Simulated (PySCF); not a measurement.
Gas-phase reaction: 3 WOCl₄ + 2 FO = 2 WCl₆ + WO₂F₂ + 3 O

Method: PySCF energies (xtb for GFN2) plus ideal-gas RRHO corrections (1 bar). † marks an energy on the PBE0/def2-TZVP geometry and frequencies; other levels use their own. MP2 and CCSD(T) freeze the core. Open shells (unrestricted): FO (multiplicity 2, electronic degeneracy 4), O (multiplicity 3, electronic degeneracy 9); the rest are closed-shell singlets. GFN2 has no spin-polarisation term. Spin-orbit splitting is ignored; it lowers the true energy and changes the entropy of FO, O. B3LYP is the form with VWN-RPA correlation. W: scalar-relativistic def2 core potential, no spin-orbit coupling. WO₂F₂: computed as isolated molecules; such fragments, hydroxides, amides, oligomers or adducts are transient or little studied in the gas. MP2 isn't extrapolated to the basis-set limit; its ΔH°(298 K) is 298.8 kJ in def2-SVP and 372.8 kJ in def2-TZVPP. CCSD(T) isn't extrapolated to the basis-set limit. The harmonic model lacks anharmonicity and excited electronic states, which grow with temperature; levels with a mode under 35 cm⁻¹ are left out. Soft modes under 120 cm⁻¹ make the harmonic entropy rough for WOCl₄, WCl₆. Warning, large T1 diagnostic: WCl₆, WO₂F₂, WOCl₄ (CCSD(T)/def2-SVP†). Warning, point group unlike the PBE0 one: WO₂F₂ (GFN2-xTB).

| level | ΔE electronic, kJ | ΔH°(298 K), kJ | ΔS°(298 K), J/K | ΔG°(600 K), kJ |
|---|---|---|---|---|
| B3LYP/def2-TZVP† | 385 | 379 | 44 | 350 |
| BLYP/def2-TZVP† | 449 | 443 | 44 | 414 |
| CCSD(T)/def2-SVP† | 271 | 265 | 44 | 235 |
| GFN2-xTB | 1018 | 1011 | 60 | 972 |
| MP2/def2-SVP† | 305 | 299 | 44 | 269 |
| PBE0/def2-QZVP† | 374 | 368 | 44 | 338 |
| PBE0/def2-SVP† | 364 | 358 | 44 | 329 |
| PBE0/def2-TZVP | 382 | 375 | 44 | 346 |
| r2SCAN/def2-TZVP† | 377 | 371 | 44 | 342 |
| LDA/def2-TZVP† | 610 | 604 | 44 | 575 |
| ωB97M-V/def2-TZVP† | 400 | 393 | 44 | 364 |
ΔH° is lowest at CCSD(T)/def2-SVP† and highest at GFN2-xTB. No reference value is set beside these.
